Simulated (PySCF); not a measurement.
Gas-phase reaction: 4 SiH2Cl + SiCl4 + SiHCl → 3 H3SiSiCl3

Method: PySCF energies plus ideal-gas RRHO corrections (1 bar). † marks an energy on the PBE0/def2-TZVP geometry and frequencies; other levels use their own. MP2 freezes the core. 6-31G* has spherical d functions here. Open shells (unrestricted): SiH2Cl (multiplicity 2); the rest are closed-shell singlets. SiH2Cl, SiHCl, H3SiSiCl3: computed as isolated molecules; such fragments, hydroxides, amides, oligomers or adducts are transient or little studied in the gas. MP2 isn't extrapolated to the basis-set limit.

```tsv
level	ΔH°(298 K), kJ
BLYP/def2-TZVP†	___
HF/6-31G*	-647
HF/def2-TZVP†	___
M06-2X/def2-TZVP†	-813
MP2/def2-TZVPP†	-864
PBE0/def2-QZVP†	-822
LDA/def2-TZVP†	___
```

**Question.** Complete the blanks.

**Answer.** 
- BLYP/def2-TZVP†, ΔH°(298 K), kJ: -735
- HF/def2-TZVP†, ΔH°(298 K), kJ: -639
- LDA/def2-TZVP†, ΔH°(298 K), kJ: -939
